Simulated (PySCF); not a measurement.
Gas-phase reaction: GeHCl + Cl2 = GeCl3 + H

Method: PySCF energies plus ideal-gas RRHO corrections (1 bar). † marks an energy on the PBE0/def2-TZVP geometry and frequencies; other levels use their own. 6-31G* has spherical d functions here. Open shells (unrestricted): GeCl3 (multiplicity 2), H (multiplicity 2); the rest are closed-shell singlets. B3LYP is the form with VWN-RPA correlation. Ge: all electrons, no relativistic terms. GeHCl, GeCl3: computed as isolated molecules; such fragments, hydroxides, amides, oligomers or adducts are transient or little studied in the gas. The harmonic model lacks anharmonicity and excited electronic states, which grow with temperature; levels with a mode under 35 cm⁻¹ are left out.

ΔH° and ΔS° at 298 K: B3LYP/6-31G* -72 kJ, -35 J/K; B3LYP/def2-TZVP† -60 kJ, -36 J/K; BLYP/def2-TZVP† -47 kJ, -36 J/K; HF/6-31G* -166 kJ, -40 J/K.

With the heat capacities included, give log10 K (1 bar) at 500, 600, 1000, 1400, 1800 K from B3LYP/6-31G*, B3LYP/def2-TZVP†, BLYP/def2-TZVP†, HF/6-31G*.


```json
[
 {"T (K)": "500", "B3LYP/6-31G*": "5.8", "B3LYP/def2-TZVP†": "4.5", "BLYP/def2-TZVP†": "3.2", "HF/6-31G*": "15.3"},
 {"T (K)": "600", "B3LYP/6-31G*": "4.6", "B3LYP/def2-TZVP†": "3.5", "BLYP/def2-TZVP†": "2.4", "HF/6-31G*": "12.5"},
 {"T (K)": "1000", "B3LYP/6-31G*": "2.4", "B3LYP/def2-TZVP†": "1.7", "BLYP/def2-TZVP†": "1.0", "HF/6-31G*": "7.1"},
 {"T (K)": "1400", "B3LYP/6-31G*": "1.5", "B3LYP/def2-TZVP†": "1.0", "BLYP/def2-TZVP†": "0.5", "HF/6-31G*": "4.8"},
 {"T (K)": "1800", "B3LYP/6-31G*": "1.1", "B3LYP/def2-TZVP†": "0.7", "BLYP/def2-TZVP†": "0.3", "HF/6-31G*": "3.6"}
]
```
